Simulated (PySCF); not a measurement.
Gas-phase reaction: 3 CH₂Cl₂ + 2 CH₃Cl = 4 Cl₂ + CH₃C(CH₃)₂CH₃

Computed with PySCF (xtb for GFN2) and rigid-rotor harmonic-oscillator thermochemistry at 1 bar. 'Table' is the NASA 1993 thermochemical table (part measured, part estimated). † marks an energy on the PBE0/def2-TZVP geometry and frequencies; other levels use their own. MP2 freezes the core. 6-31G* has spherical d functions here. All species are closed-shell singlets. B3LYP is the form with VWN-RPA correlation. MP2 isn't extrapolated to the basis-set limit; its ΔH°(298 K) is 324.2 kJ in def2-SVP and 325.6 kJ in def2-TZVPP. The harmonic model lacks anharmonicity and excited electronic states, which grow with temperature; levels with a mode under 35 cm⁻¹ are left out. Internal rotation in CH₃C(CH₃)₂CH₃ is treated as a harmonic vibration of one conformer, which makes the entropy rough. The table's entry may be an old estimate for CH₃C(CH₃)₂CH₃ (not checked at source).

```
level               ΔH°(298 K), kJ  minus table  ΔG°(2500 K), kJ
------------------  --------------  -----------  ---------------
table                        283.1            -            404.5
B3LYP/6-31G*                 353.6         70.5            502.2
B3LYP/def2-TZVP†             287.9          4.8            438.2
BLYP/def2-TZVP†              275.4         -7.7            425.8
GFN2-xTB                      34.6       -248.5            205.9
M06-2X/def2-TZVP†            292.4          9.3            442.7
MP2/def2-TZVPP†              325.6         42.5            476.0
PBE/def2-TZVP†               280.3         -2.8            430.6
r2SCAN/def2-TZVP†            303.2         20.1            453.6
LDA/def2-TZVP†               264.6        -18.5            414.9
ωB97X-V/def2-TZVP†           301.4         18.3            451.7
```
